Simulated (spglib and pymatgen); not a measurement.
Yb(YSe2)2 structure problem

Space group Pnma (No. 62); a = 13.525 Å, b = 4.070 Å, c = 13.806 Å, α = 90.00°, β = 90.00°, γ = 90.00°

```tsv
atom	site	symmetry	x	y	z
Yb	4c	.m.	0.3713	0.2500	0.4187
Y	4c	.m.	0.1079	0.2500	0.5824
Y	4c	.m.	0.1475	0.2500	0.2029
Se	4c	.m.	0.2143	0.2500	0.7648
Se	4c	.m.	0.2546	0.2500	0.0237
Se	4c	.m.	0.0293	0.7500	0.1155
Se	4c	.m.	0.0351	0.2500	0.3817
```

Primitive lattice vectors (Å):
```
13.5248   0.0000   0.0000
 0.0000   4.0696   0.0000
 0.0000   0.0000  13.8058
```

Task: Give the reciprocal lattice vectors (with 2π) and the volume of the Brillouin zone.

Result: rows in 1/Å:
```
0.4646  0.0000  0.0000
0.0000  1.5439  0.0000
0.0000  0.0000  0.4551
```

Zone volume 0.3264 Å⁻³.

Task: How many irreducible k-points remain of a Γ-centred 2×6×2 mesh, with time reversal?

Result: 16 of 24.

Structure: Materials Project mp-1193988, relaxed with DFT. Worked out with spglib and pymatgen to 0.01 Å.
